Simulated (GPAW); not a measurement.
Several settings converged on Cs (Im-3m, 1 atom in the cell)

```
Cs
1.0
   -3.03475     3.03475     3.03475
    3.03475    -3.03475     3.03475
    3.03475     3.03475    -3.03475
Cs
1
Direct
  0.00000   0.00000   0.00000
```

Base method: PBEsol, GPAW PAW datasets PBEsol (made by gpaw-setup) (plane waves; GPAW).

Base settings: mode = pw; ecut = 550 eV; xc = PBEsol; kpts = 5 5 5; mesh shift (steps) = 0 0 0; occupations.name = methfessel-paxton; occupations.width = 0.1 eV; occupations.order = 0; nbands = -9; symmetry.symmorphic = false.

**The width of Gaussian smearing**

In this ladder: kpts = 8 8 8.

Narrow widths need finer meshes than wide ones, so the last steps can hold mesh noise.

| occupations.width | free energy less the last step's (meV/atom) | energy extrapolated to zero width less the last step's (meV/atom) |
|---|---|---|
| 1 eV | -292.83 | -17.83 |
| 0.5 eV | -80.84 | -10.76 |
| 0.3 eV | -33.30 | -7.10 |
| 0.2 eV | -16.77 | -4.60 |
| 0.1 eV | -4.58 | -1.59 |
| 0.05 eV | 0.00 | 0.00 |

Widest occupations.width that holds the free energy within 5 meV/atom: not settled: the last two steps still differ by 4.6 meV/atom, over half the tolerance, so the ladder does not show it.

Widest occupations.width that holds the energy extrapolated to zero width within 2 meV/atom: not settled: the last two steps still differ by 1.6 meV/atom, over half the tolerance, so the ladder does not show it.

The extrapolation to zero width removes most of the smearing's effect on the energy.

**The width of cold smearing**

In this ladder: kpts = 8 8 8; occupations.name = marzari-vanderbilt; occupations.order = default.

Narrow widths need finer meshes than wide ones, so the last steps can hold mesh noise.

| occupations.width | free energy less the last step's (meV/atom) |
|---|---|
| 1 eV | -92.79 |
| 0.5 eV | -20.80 |
| 0.3 eV | -10.07 |
| 0.2 eV | -6.13 |
| 0.1 eV | -1.96 |
| 0.05 eV | 0.00 |

Widest occupations.width that holds the free energy within 5 meV/atom of the last step, with all finer ones: 0.1 eV; the step before is off by 6.1 meV/atom.

**The setting conv density**

Moved along: convergence.energy, convergence.eigenstates.

The mesh stays at the base's, so the ladder's end is converged at best in this setting alone.

| convergence.density | pressure (GPa) |
|---|---|
| 0.01 e/electron | -0.17 |
| 0.001 e/electron | -0.06 |
| 0.0001 e/electron | -0.07 |
| 1e-06 e/electron | -0.07 |
| 1e-07 e/electron | -0.07 |

Coarsest convergence.density that holds the pressure within 0.05 GPa of the last step, with all finer ones: 0.001 e/electron; the step before is off by 0.10 GPa.

On the base run: the starting cell has typed, rounded lattice constants, without a prior relaxation at this level. Its lattice was rescaled by up to half a per cent.
